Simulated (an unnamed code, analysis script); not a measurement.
# MnAs: how near to magnetism

Wanted: E(M), the field that holds each moment, and the spin susceptibility of MnAs.

Calculated with the unnamed code; PBEsol, PAW set soft_1 (files made for PBE).

**What experiment says.**

For MnAs, hexagonal NiAs-type (stoichiometric single crystal from earlier work, 0 K), “Tunable Second-Order Structural Transition in As-Deficient MnAs” (2024, arxiv:2408.07781) quotes earlier work: moment (saturation moment per Mn at 0 K, earlier single crystal) 3.4 ± 0.03 μB [literature value quoted from ref. [15]; 0 K value is necessarily extrapolated].

The database entry behind the starting cell differs from later determinations by our own check (0.1 to 0.3 % short, probably kX units), so it need not match the best structure at ambient conditions.

**1. The structure**

The structure is hexagonal, space group P6_3/mmc (No. 194). Conventional cell: a = 3.710 Å, b = 3.710 Å, c = 5.691 Å, α = 90.00°, β = 90.00°, γ = 120.00°. Mn has 6 As at 2.57 Å and 2 Mn at 2.85 Å nearest. Nearest to As lie 6 Mn at 2.57 Å. Farther neighbours are not listed.

The cell of this run holds 4 atoms, 2 of them with a starting moment; values «a cell» refer to the cell of the run in question.

**2. Starting state**

A collinear run comes first: it shows whether moments survive, and how large they are.

Contents of input.yaml:

```yaml
crystal:
  lattice:
    - [3.71, 0.0, 0.0]
    - [-1.855, 3.212954248, 0.0]
    - [0.0, 0.0, 5.691]
  atoms:
    - { symbol: Mn, position: [0.0, 0.0, 0.0], spin: 3.5 }
    - { symbol: Mn, position: [0.0, 0.0, 0.5], spin: 3.5 }
    - { symbol: As, position: [0.3333333333, 0.6666666667, 0.25] }
    - { symbol: As, position: [0.6666666667, 0.3333333333, 0.75] }
magnetization:
  spin_polarized: true
kpoints:
  mp_grid: { grid: [10, 10, 6] }
hamiltonian:
  xc: pbesol
  pseudopotentials: { kind: paw, paw: { folder: soft_1 }, xc_functional: pbe }
scf:
  occupations: { method: fermi_dirac, width: 0.05 }
  max_iter: 120
  convergence: { dr2_threshold: 1.0e-08 }
  lower_state_search: "off"
output:
  write_density: true
  write_potential: true
  elf: true
  volumetric_format: npy
```

Launch:

```console
dft run input.yaml --threads 1 --pin off --max-ram 2560MiB --backend cpu --events-out ev --progress --plain --runs-dir out
```

Numbers of over 12 decimals in the logs are rounded to 6 here.

The program printed:

```text
Engine: dft, x86_64-unknown-linux-gnu
Pseudopotentials: kind: paw
Pseudopotential: Mn, paw, valence charge 15, recommended cutoff 420 eV (normal), soft_1/Mn.paw
Pseudopotential: As, paw, valence charge 15, recommended cutoff 420 eV (normal), soft_1/As.paw
Functional definition: PBEsol
  exchange = pbesol_x
  correlation = pbesol_c
Crystal: 4 atoms, lattice volume = 67.837 Å³
Basis set: ecut = 420 eV, 1339 PW (Γ)
Bands: 41, of which v1, the nominal top of the filled ones, is band 30 counted from 1 (29 counted from 0)
Symmetry: 24 space group operations
Space group: P63/mmc (ITA 194), of the structure as read, at distance tolerance 4.1e-5 Å
Magnetic group: BNS 194.263 (UNI 1493), of the structure as read, at distance tolerance 4.1e-5 Å
k-points: 56 of 600
Non-local potential: Mn, projectors of the file, l = 0: 3, l = 1: 2, l = 2: 3, l = 3: 1
Non-local potential: As, projectors of the file, l = 0: 2, l = 1: 2, l = 2: 3, l = 3: 1
PAW form: soft (Blöchl's): semilocal exchange-correlation on the pseudo side does not see the compensation charge
PAW frozen core: Mn, regenerated for the run's functional, and the local potential with it (the file was generated under x = pbe(κ = 0.804, μ = 0.219515), c = pbe(β = 0.066725))
PAW frozen core: As, regenerated for the run's functional, and the local potential with it (the file was generated under x = pbe(κ = 0.804, μ = 0.219515), c = pbe(β = 0.066725))
PAW one-centre angular grid: Mn, 590 points (default); XC on 64 Gauss nodes
PAW one-centre angular grid: As, 590 points (default); XC on 64 Gauss nodes
Initial density: superposition of atomic densities (chi_scale 0.1, normalization cell)
Starting moments: Σ|m| = 7 μB on 2 of 4 sites
Initial wavefunctions: pseudopotential atomic-orbital guess
Functional: x = pbesol(κ = 0.804, μ = 0.123457), c = pbesol(β = 0.046)
iter 1 solved again at ethr=2.93e-3 eV; its pass at ethr=3.10e-3 eV (dr2=1.76e0 eV) is discarded
SCF iter   1: F=—  HF=-17364.288413 eV  |F-HF|=—  |Δ(HF+E_count)|=         —  Δρ=3.01e-2 (↑2.20e-2 ↓3.01e-2)  dr2=1.76e0  dr2_m=8.84e-2  M=6.068 μB ∫|m|=6.718 μB  β_m=0.30  ethr=2.93e-3  ⟨swp⟩=1.0  Hψ=21438  notcnv=0
Mixer restart at iter 1: flushing history
preconditioner: auto → Kerker (q_TF=auto, 2.673 Å⁻¹)  [metal: Δε(μ)=0.004 eV  Ē_g=8.320 eV  σ=0.050 eV  W_gap=0.02  n_scr=22 (ndim 8)  ℏωp=22.1 eV  f_vac=0.000  D(μ)=3.09/eV (n_scr^D=22)]
spin=Collinear: Kerker preconditioning applied to the charge; magnetization (m = ρ↑ − ρ↓) channel mixes plain (no charge-response kernel on spin).
spin-set hold released at iteration 1 (the charge has settled, or the pull on large starting moments outlasts its swing): the magnetisation degrees of freedom join the quasi-Newton model from the next iteration; the mixer history was flushed
SCF iter   2: F=—  HF=-17364.211442 eV  |F-HF|=—  |Δ(HF+E_count)|=   7.70e-2  Δρ=1.45e-2 (↑1.16e-2 ↓1.45e-2)  dr2=3.60e-1  dr2_m=4.25e-2  M=6.174 μB ∫|m|=6.806 μB  β_m=0.39  ethr=2.93e-3  ⟨swp⟩=2.0  Hψ=5771  notcnv=0
SCF iter   3: F=—  HF=-17364.206821 eV  |F-HF|=—  |Δ(HF+E_count)|=   4.62e-3  Δρ=9.86e-3 (↑7.96e-3 ↓9.86e-3)  dr2=2.36e-1  dr2_m=1.21e-2  M=6.152 μB ∫|m|=6.828 μB  β_m=0.49  ethr=5.99e-4  ⟨swp⟩=2.0  Hψ=6275  notcnv=0  defer=257
SCF iter   4: F=—  HF=-17364.174936 eV  |F-HF|=—  |Δ(HF+E_count)|=   3.19e-2  Δρ=3.37e-3 (↑2.24e-3 ↓3.37e-3)  dr2=1.98e-2  dr2_m=9.98e-4  M=6.185 μB ∫|m|=6.898 μB  β_m=0.74  ethr=3.93e-4  ⟨swp⟩=2.2  Hψ=6389  notcnv=0  defer=263
SCF iter   5: F=—  HF=-17364.174904 eV  |F-HF|=—  |Δ(HF+E_count)|=   3.18e-5  Δρ=1.26e-3 (↑6.05e-4 ↓1.26e-3)  dr2=2.10e-3  dr2_m=2.12e-4  M=6.211 μB ∫|m|=6.922 μB  β_m=0.72  ethr=3.30e-5  ⟨swp⟩=2.0  Hψ=6574  notcnv=0  defer=269
SCF iter   6: F=—  HF=-17364.174632 eV  |F-HF|=—  |Δ(HF+E_count)|=   2.73e-4  Δρ=6.62e-4 (↑6.62e-4 ↓2.71e-4)  dr2=5.47e-4  dr2_m=3.40e-5  M=6.210 μB ∫|m|=6.926 μB  β_m=0.86  ethr=3.50e-6  ⟨swp⟩=2.0  Hψ=6768  notcnv=0  defer=269
SCF iter   7: F=—  HF=-17364.174782 eV  |F-HF|=—  |Δ(HF+E_count)|=   1.50e-4  Δρ=4.79e-4 (↑4.79e-4 ↓2.70e-4)  dr2=3.46e-4  dr2_m=7.79e-6  M=6.213 μB ∫|m|=6.929 μB  β_m=0.84  ethr=9.12e-7  ⟨swp⟩=2.0  Hψ=5451  notcnv=0  defer=269
SCF iter   8: F=—  HF=-17364.174718 eV  |F-HF|=—  |Δ(HF+E_count)|=   6.35e-5  Δρ=4.08e-5 (↑3.37e-5 ↓4.08e-5)  dr2=3.23e-6  dr2_m=1.28e-7  M=6.215 μB ∫|m|=6.931 μB  β_m=0.87  ethr=5.77e-7  ⟨swp⟩=2.0  Hψ=6668  notcnv=0  defer=269
SCF iter   9: F=—  HF=-17364.174728 eV  |F-HF|=—  |Δ(HF+E_count)|=   9.43e-6  Δρ=1.53e-5 (↑1.53e-5 ↓1.41e-5)  dr2=5.59e-7  dr2_m=4.93e-9  M=6.215 μB ∫|m|=6.931 μB  β_m=0.94  ethr=5.38e-9  ⟨swp⟩=2.1  Hψ=6630  notcnv=0  defer=269
SCF iter  10: F=—  HF=-17364.174728 eV  |F-HF|=—  |Δ(HF+E_count)|=   1.26e-7  Δρ=7.77e-6 (↑3.48e-6 ↓7.77e-6)  dr2=8.31e-8  dr2_m=5.11e-9  M=6.215 μB ∫|m|=6.931 μB  β_m=0.97  ethr=9.32e-10  ⟨swp⟩=2.1  Hψ=5743  notcnv=0  defer=269
SCF iter  11: F=-17364.174728 eV  HF=-17364.174728 eV  |F-HF|=1.40e-9  |Δ(HF+E_count)|=   3.35e-9  Δρ=1.64e-6 (↑9.14e-7 ↓1.64e-6)  dr2=2.94e-9  dr2_m=5.21e-10  M=6.215 μB ∫|m|=6.931 μB  ethr=1.67e-11  ⟨swp⟩=6.4  Hψ=14824  notcnv=0
SCF 1 converged in 11 iterations: F = -17364.174728 eV  dr2 = 2.94e-9
  greatest PAW one-centre occupation: 1.000 electrons in one spin orbital (limit 2), on the Mn atom at site 1 (counted from 0), in its partial waves of l = 1
SCF converged after 11 iterations
Magnetization: 6.2150 μB (33.1075 up, 26.8925 down)
Absolute magnetization: 6.9291 μB (∫|ρ↑−ρ↓|, with the PAW one-centre terms)
Spin contamination: 0.2421 ħ² per cell (⟨S²⟩ above its minimum at these occupations)
Per-site moments (μB) at R_I (Å): [(3.113214, 1.060715), (3.113214, 1.060715), (-0.119098, 1.060715), (-0.119098, 1.060715)]
Free energy (F): -17364.174728 eV
Harris-Foulkes:  -17364.174728 eV  (|F-HF|=1.40e-9)
Internal energy: -17364.150639 eV  (E = F + TS)
E sigma→0 (E₀):  -17364.162683 eV
Entropy (-TS):   -0.024089 eV (-6.022 meV/atom)
Fermi energy:    12.728114 eV
--- Per-component energies (eV) ---
  E_band       = -944.708733
  E_kinetic    = 827.442041
  E_local      = -8110.346446  (includes V_loc(G=0)·N_el)
  E_nonlocal   = 143.872065
  E_hartree    = 3775.206001
  E_xc         = -354.675784
  E_vxc        = -423.104843  (∫ρ·V_xc dr)
  E_paw        = -6543.163992  (= ΣΔE_a)
  E_vpaw       = -932.982133  (= ΣTr[D̂ρ^β])
  E_aug_tail   = 0.000178  (compensation charges beyond the density's cutoff)
  E_ewald      = -7104.756863
  E_core_change = 2.272162  (= ΣΔE_core)
  E_smearing   = -0.024089  (= −TS)
  E_closure    = 0.000000  (closes the sum)
  Σ components = -17364.174728   (vs F -17364.174728, Δ=0.00e0)
--- Band table (eV; the first three rows and the last of 112) ---
  k-point 0 ↑: bands = [... 26 lower, 10.0703, 10.0703, 10.9453, 10.9453, 12.3167, 13.2888, 13.2888, 14.2171, ... 7 higher]
  k-point 1 ↑: bands = [... 26 lower, 9.9498, 9.9498, 10.7899, 10.7899, 12.1570, 13.5235, 13.5628, 13.5628, ... 7 higher]
  k-point 2 ↑: bands = [... 26 lower, 10.0417, 10.0417, 10.5076, 10.5076, 11.8280, 12.3470, 14.1585, 14.1585, ... 7 higher]
  k-point 55 ↓: bands = [... 26 lower, 13.0823, 13.0823, 13.4029, 13.4029, 13.8429, 13.8429, 14.2612, 14.2612, ... 7 higher]
```

Wall time 24 s (1 thread of Intel Xeon at 2.70GHz, shared host); peak memory 0.49 GiB.

In the SCF lines HF is the Harris–Foulkes energy and dr2 the Hartree energy of the density residual, in eV; the loop may stop once dr2 is under the threshold and the program's other checks hold. Hψ counts applications of the Hamiltonian.

Spin moment in the atom's sphere by atom:

```csv
atom,spin moment in the atom's sphere (μB)
Mn1,3.11
Mn2,3.11
As3,-0.12
As4,-0.12
```

Tables count atoms from 1; parts of the log count from 0.

The run ends ferromagnetic on the main sites, with smaller opposed moments on others, with a net moment of 6.21 μB a cell. Only this order was typed.

Spin density in the ac plane at fractional y = 0.000, with atoms of Mn within 0.2 Å of it.

Ten even steps from '0' (0.0 e/Å³) to '9' (6.1 e/Å³), each cell a mean:
```
64100000000025
21000000000001
00000000000000
00000000000000
00000000000000
00000000000000
00000000000000
00000000000000
32000000000012
85100000000025
95100000000026
42100000000013
10000000000001
00000000000000
00000000000000
00000000000000
00000000000000
00000000000000
11000000000001
53100000000014
96200000000027
```
Columns run along a (3.7 Å), rows up along c (5.7 Å). Atoms in or near the plane, at fractional coordinates: Mn at (0.00, 0.00), Mn at (0.00, 0.50).

Valence density in the ac plane at fractional y = 0.000, with atoms of Mn within 0.2 Å of it. It is the smooth field of the valence electrons, not physical close to the nuclei.

Ten steps, logarithmic in the rise over the least value, from '0' (0 e/Å³) to '9' (27 e/Å³), each cell a mean:
```
98520000001368
76410000000246
33100000000123
11000000000001
00000011100000
00000011100000
11000000000011
43210000000123
76410000000257
98620000001368
98620000001479
87520000000357
54310000000135
21100000000011
00000011100000
00000011100000
10000001000000
22100000000012
65310000000145
87520000000368
98620000001479
```
Columns run along a (3.7 Å), rows up along c (5.7 Å). Atoms in or near the plane, at fractional coordinates: Mn at (0.00, 0.00), Mn at (0.00, 0.50).

ELF in the ac plane at fractional y = 0.000, with atoms of Mn within 0.2 Å of it. It is the smooth field of the valence electrons, not physical close to the nuclei.

Ten even steps from '_' (0.16) to '@' (0.79), each cell a mean:
```
@@##==..__....::..____..++%%
**==::____::------::____::++
::..____--++++++++==::____..
______--++**********==::____
....::==************++--::..
....::==************++--::..
______::==********++==..____
--::____::==++++++==::____::
##++::____::------..____--**
@@%%==..____......____::++%%
@@%%++..____......____::**%%
##**--____..::::::..__..==**
==--..__..--======--..__..--
______..==++******++--..____
__....--++**********++--..__
....::==************++==::..
____..--++**********++::..__
..____..--++******++--____..
++--..__..--======--____::==
%%##==____..::::::..__..==##
@@%%++..____......____::**@@
```
Columns run along a (3.7 Å), rows up along c (5.7 Å). Atoms in or near the plane, at fractional coordinates: Mn at (0.00, 0.00), Mn at (0.00, 0.50).

**3. Mesh refined**

Levels at the Fermi energy are partly filled, so moments and energy differences can hang on the k-mesh, and the state is solved again on a denser one.

input.yaml, the sections that differ from step 2:

```yaml
crystal:
  lattice:
    - [3.71, 0.0, 0.0]
    - [-1.855, 3.212954248, 0.0]
    - [0.0, 0.0, 5.691]
  atoms:
    - { symbol: Mn, position: [0.0, 0.0, 0.0], spin: 3.11 }
    - { symbol: Mn, position: [0.0, 0.0, 0.5], spin: 3.11 }
    - { symbol: As, position: [0.3333333333, 0.6666666667, 0.25] }
    - { symbol: As, position: [0.6666666667, 0.3333333333, 0.75] }
kpoints:
  mp_grid: { grid: [12, 12, 7] }
basis:
  ecutwfc: 420.0
checkpoint:
  read: start
  write: ck
  compress: false
  write_wavefunctions: false
  write_every: 100000
# magnetization, hamiltonian, scf: as in step 2
# output: removed
```

Launch:

```console
dft run input.yaml --threads 2 --pin off --max-ram 5120MiB --backend cpu --events-out ev --progress --plain --runs-dir out
```

The program printed:

```text
[...]
Absolute magnetization: 6.9253 μB (∫|ρ↑−ρ↓|, with the PAW one-centre terms)
[...]
Per-site moments (μB) at R_I (Å): [(3.110015, 1.060715), (3.110015, 1.060715), (-0.120755, 1.060715), (-0.120755, 1.060715)]
Free energy (F): -17364.178421 eV
[...]
Internal energy: -17364.156570 eV  (E = F + TS)
E sigma→0 (E₀):  -17364.167495 eV
Entropy (-TS):   -0.021851 eV (-5.463 meV/atom)
Fermi energy:    12.744230 eV
[...]
[key lines of the parts left out:]
SCF converged after 7 iterations
Magnetization: 6.2015 μB (33.1007 up, 26.8993 down)
```

The job ended after 13 s (2 threads; peak memory 0.55 GiB).

Spin moment in the atom's sphere by atom:

```
atom  spin moment in the atom's sphere (μB)
 Mn1                                   3.11
 Mn2                                   3.11
 As3                                  -0.12
 As4                                  -0.12
```

The run ends ferromagnetic on the main sites, with smaller opposed moments on others, with a net moment of 6.20 μB a cell, against 6.21 μB on the first mesh.

**4. The non-magnetic reference**

The state without spin is the zero of E(M).

input.yaml, the sections that differ from step 3:

```yaml
crystal:
  lattice:
    - [3.71, 0.0, 0.0]
    - [-1.855, 3.212954248, 0.0]
    - [0.0, 0.0, 5.691]
  atoms:
    - { symbol: Mn, position: [0.0, 0.0, 0.0] }
    - { symbol: Mn, position: [0.0, 0.0, 0.5] }
    - { symbol: As, position: [0.3333333333, 0.6666666667, 0.25] }
    - { symbol: As, position: [0.6666666667, 0.3333333333, 0.75] }
scf:
  occupations: { method: fermi_dirac, width: 0.05 }
  max_iter: 120
  convergence: { dr2_threshold: 1.0e-08 }
# kpoints, hamiltonian, basis: as in step 3
# magnetization: removed
# checkpoint: removed
```

Launch:

```console
dft run input.yaml --threads 1 --pin off --max-ram 2560MiB --backend cpu --events-out ev --progress --plain --runs-dir out
```

The program printed:

```text
[...]
Crystal: 4 atoms, lattice volume = 67.837 Å³
Basis set: ecut = 420 eV, 1339 PW (Γ)
Bands: 35, of which v1, the nominal top of the filled ones, is band 30 counted from 1 (29 counted from 0)
Symmetry: 24 space group operations
[...]
k-points: 76 of 1008
[...]
SCF iter   1: F=—  HF=-17368.916136 eV  |F-HF|=—  |Δ(HF+E_count)|=         —  Δρ=2.70e-1  dr2=5.89e1  ethr=3.10e-3  ⟨swp⟩=5.1  Hψ=8669  notcnv=0
[...]
SCF iter  12: F=-17362.676742 eV  HF=-17362.676742 eV  |F-HF|=5.02e-10  |Δ(HF+E_count)|=   2.92e-9  Δρ=1.44e-6  dr2=1.53e-9  ethr=1.67e-11  ⟨swp⟩=3.0  Hψ=5969  notcnv=0
SCF 1 converged in 12 iterations: F = -17362.676742 eV  dr2 = 1.53e-9
[...]
SCF converged after 12 iterations
Free energy (F): -17362.676742 eV
[...]
Internal energy: -17362.585988 eV  (E = F + TS)
E sigma→0 (E₀):  -17362.631365 eV
Entropy (-TS):   -0.090754 eV (-22.689 meV/atom)
Fermi energy:    12.249929 eV
[...]
```

Run time: 13 s. Hardware: 1 thread; peak memory 0.43 GiB.

The free collinear run lies 1502 meV below it.

**5. Without spin, levels printed**

Edit input.yaml of step 4 so:

```diff
@@ -21 +21,3 @@
   ecutwfc: 420.0
+output:
+  eigenvalues: true
```

The program printed:

```text
[...]
Crystal: 4 atoms, lattice volume = 67.837 Å³
Basis set: ecut = 420 eV, 1339 PW (Γ)
Bands: 36, of which v1, the nominal top of the filled ones, is band 30 counted from 1 (29 counted from 0)
Symmetry: 24 space group operations
[...]
k-points: 76 of 1008
[...]
--- Band table (eV; the first three rows and the last of 76) ---
  k-point 0: bands = [... 26 lower, 11.5086, 11.5086, 12.3820, 12.3820, 13.1306, 13.1306, 13.5828, 13.9794, ... 2 higher]
  k-point 1: bands = [... 26 lower, 11.2757, 11.2757, 12.2278, 12.2278, 13.4002, 13.5045, 13.5045, 13.5141, ... 2 higher]
  k-point 2: bands = [... 26 lower, 11.3854, 11.3854, 12.0139, 12.0139, 12.6947, 12.9822, 14.1707, 14.1707, ... 2 higher]
  k-point 75: bands = [... 26 lower, 11.7185, 11.7568, 11.7568, 11.9563, 12.5372, 12.5372, 12.7777, 12.7777, ... 2 higher]
[key lines of the parts left out:]
SCF converged after 12 iterations
Free energy (F): -17362.676742 eV
Fermi energy:    12.249931 eV
```

It took 13 s on 1 thread; peak memory 0.43 GiB.

**6. Total moment fixed at 0.896 μB**

Two Fermi levels, one a spin, hold the total moment exactly, which reaches states that a free run would leave.

input.yaml, the sections that differ from step 5:

```yaml
crystal:
  lattice:
    - [3.71, 0.0, 0.0]
    - [-1.855, 3.212954248, 0.0]
    - [0.0, 0.0, 5.691]
  atoms:
    - { symbol: Mn, position: [0.0, 0.0, 0.0], spin: 0.448 }
    - { symbol: Mn, position: [0.0, 0.0, 0.5], spin: 0.448 }
    - { symbol: As, position: [0.3333333333, 0.6666666667, 0.25] }
    - { symbol: As, position: [0.6666666667, 0.3333333333, 0.75] }
magnetization:
  spin_polarized: true
  initial_magnetization: 0.896
  spin_locking: { lock_magnetization: hard }
scf:
  occupations: { method: fermi_dirac, width: 0.05 }
  max_iter: 120
  convergence: { dr2_threshold: 1.0e-08 }
  lower_state_search: "off"
# kpoints, hamiltonian, basis: as in step 5
# output: removed
```

The program printed:

```text
[...]
Crystal: 4 atoms, lattice volume = 67.837 Å³
Basis set: ecut = 420 eV, 1339 PW (Γ)
Bands: 37, of which v1, the nominal top of the filled ones, is band 30 counted from 1 (29 counted from 0)
Symmetry: 24 space group operations
[...]
k-points: 76 of 1008
[...]
Starting moments: Σ|m| = 0.896 μB on 2 of 4 sites
[...]
SCF iter   1: F=—  HF=-17363.270615 eV  |F-HF|=—  |Δ(HF+E_count)|=         —  Δρ=3.99e-2 (↑3.99e-2 ↓2.99e-2)  dr2=4.20e0  dr2_m=2.08e-2  M=0.896 μB ∫|m|=1.087 μB  β_m=0.30  ethr=3.10e-3  ⟨swp⟩=5.3  Hψ=18485  notcnv=0
[...]
SCF iter  15: F=-17362.759102 eV  HF=-17362.759102 eV  |F-HF|=3.62e-9  |Δ(HF+E_count)|=   9.95e-9  Δρ=2.27e-6 (↑2.27e-6 ↓1.53e-6)  dr2=4.83e-9  dr2_m=8.52e-10  M=0.896 μB ∫|m|=1.232 μB  ethr=2.41e-12  ⟨swp⟩=1.0  Hψ=16590  notcnv=0
SCF 1 converged in 15 iterations: F = -17362.759102 eV  dr2 = 4.83e-9
[...]
SCF converged after 15 iterations
Stability checked in part: among states of this total moment the steps that led to this state did not find it unstable. No probe was made; neither looks for a lower state of another moment (fixed_total_moment; see scf.lower_state_search)
Magnetization: 0.8960 μB (30.4480 up, 29.5520 down)
Absolute magnetization: 1.2311 μB (∫|ρ↑−ρ↓|, with the PAW one-centre terms)
[...]
Per-site moments (μB) at R_I (Å): [(0.512075, 1.060715), (0.512075, 1.060715), (-0.048503, 1.060715), (-0.048503, 1.060715)]
Free energy (F): -17362.759102 eV
[...]
Internal energy: -17362.677147 eV  (E = F + TS)
E sigma→0 (E₀):  -17362.718125 eV
Entropy (-TS):   -0.081955 eV (-20.489 meV/atom)
Fermi energy:    12.272286 (↑ 12.094829, ↓ 12.449743) eV
[...]
```

Wall time 35 s (1 thread); peak memory 0.52 GiB.

The energy is -82.4 meV from the state without spin, and the largest site carries 0.512 μB.

**7. Total moment fixed at 1.792 μB**

input.yaml, the sections that differ from step 6:

```yaml
crystal:
  lattice:
    - [3.71, 0.0, 0.0]
    - [-1.855, 3.212954248, 0.0]
    - [0.0, 0.0, 5.691]
  atoms:
    - { symbol: Mn, position: [0.0, 0.0, 0.0], spin: 0.896 }
    - { symbol: Mn, position: [0.0, 0.0, 0.5], spin: 0.896 }
    - { symbol: As, position: [0.3333333333, 0.6666666667, 0.25] }
    - { symbol: As, position: [0.6666666667, 0.3333333333, 0.75] }
magnetization:
  spin_polarized: true
  initial_magnetization: 1.792
  spin_locking: { lock_magnetization: hard }
# kpoints, hamiltonian, scf, basis: as in step 6
```

The program printed:

```text
[...]
Crystal: 4 atoms, lattice volume = 67.837 Å³
Basis set: ecut = 420 eV, 1339 PW (Γ)
Bands: 38, of which v1, the nominal top of the filled ones, is band 30 counted from 1 (29 counted from 0)
Symmetry: 24 space group operations
[...]
k-points: 76 of 1008
[...]
Starting moments: Σ|m| = 1.792 μB on 2 of 4 sites
[...]
Absolute magnetization: 2.4092 μB (∫|ρ↑−ρ↓|, with the PAW one-centre terms)
[...]
Per-site moments (μB) at R_I (Å): [(1.010769, 1.060715), (1.010769, 1.060715), (-0.091574, 1.060715), (-0.091574, 1.060715)]
Free energy (F): -17362.976374 eV
[...]
Internal energy: -17362.909155 eV  (E = F + TS)
E sigma→0 (E₀):  -17362.942764 eV
Entropy (-TS):   -0.067219 eV (-16.805 meV/atom)
Fermi energy:    12.334121 (↑ 12.039590, ↓ 12.628652) eV
[...]
[key lines of the parts left out:]
SCF converged after 13 iterations
Magnetization: 1.7920 μB (30.8960 up, 29.1040 down)
```

It took 30 s on 1 thread; peak memory 0.53 GiB.

The energy is -300 meV from the state without spin, and the largest site carries 1.01 μB.

(Continued in part 2 of 2.)

[Logs and program files are shortened in this print: banners, set-up blocks, solver, clock and traceback lines can be left out without a mark of their own.]

[Logs are printed without paths, hosts, clocks, repeated set-up lines and the standing remarks that a program may print on its own settings, such as how far it seeks lower states.]

[Hosts, paths, dates, database ids (printed as entryN), source tags and the programs' standing remarks are cut or masked in the printed files.]
